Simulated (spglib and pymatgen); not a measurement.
NdEuB₁₂ structure problem

NdEuB$_{12}$: cubic, a = 8.2797 Å, b = 8.2797 Å, c = 8.2797 Å, α = 90.00°, β = 90.00°, γ = 90.00°.

### Question
Give the spacings of the planes (212) and (012) and the angle between them.

### Answer
d(212) = 2.760 Å, d(012) = 3.703 Å, angle between normals 41.8°; both lie in the zone [0 -2 1].

### Question
Compute d for (100) and (0 -1 1) and their interplanar angle.

### Answer
d(100) = 8.280 Å, d(0 -1 1) = 5.855 Å, angle between normals 90.0°; both lie in the zone [0 -1 -1].

### Question
Compute d for (011) and (1 -1 0) and their interplanar angle.

### Answer
d(011) = 5.855 Å, d(1 -1 0) = 5.855 Å, angle between normals 120.0°; both lie in the zone [1 1 -1].

Coordinates from mp-1220180 of the Materials Project (computed, not measured). Worked out with spglib and pymatgen to 0.01 Å.
